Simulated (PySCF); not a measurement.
Vertical excitations of a molecule C3H4O2Si from TDDFT-B3LYP/def2-SVPD run with PySCF 2.14.0, as energy in eV (oscillator strength): 2.45 (0.000), 3.30 (0.003), 4.07 (0.000), 4.79 (0.000), 5.12 (0.066), 5.53 (0.026), 5.68 (0.000), 6.47 (0.046), 6.60 (0.023), 6.77 (0.044). Lowest triplet (TDA): 2.06 eV. Coordinates come from a B3LYP-D3(BJ)/def2-SVP optimisation. One conformer was computed; it need not be the lowest.

Question: Which structure fits?
(A) C#C[SiH]1OCO1
(B) C=C1O[SiH2]C1=O
(C) O=C1CC(=O)[SiH2]1
(D) O=C1C=C[SiH2]O1

Answer: C, O=C1CC(=O)[SiH2]1
